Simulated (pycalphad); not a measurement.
Computed with pycalphad from the COST 507 light-alloy database (1999), at 1 atm. These are 1990s assessments: newer ones move some temperatures and phases. Kinetics are ignored, which matters at the lower temperatures.

Q: How does the equilibrium phase assembly of Al-0.9638Zn (wt.%) change on cooling from 1100 K to 350 K?

A: 
```json
[
 {"T (K)": "931.9", "phases above": "LIQUID", "phases below": "FCC_A1 + LIQUID"},
 {"T (K)": "929.6", "phases above": "FCC_A1 + LIQUID", "phases below": "FCC_A1"}
]
```
Changes were sought between steps of 25 K, so a narrower field can be missed.

FCC_A1 is fcc.
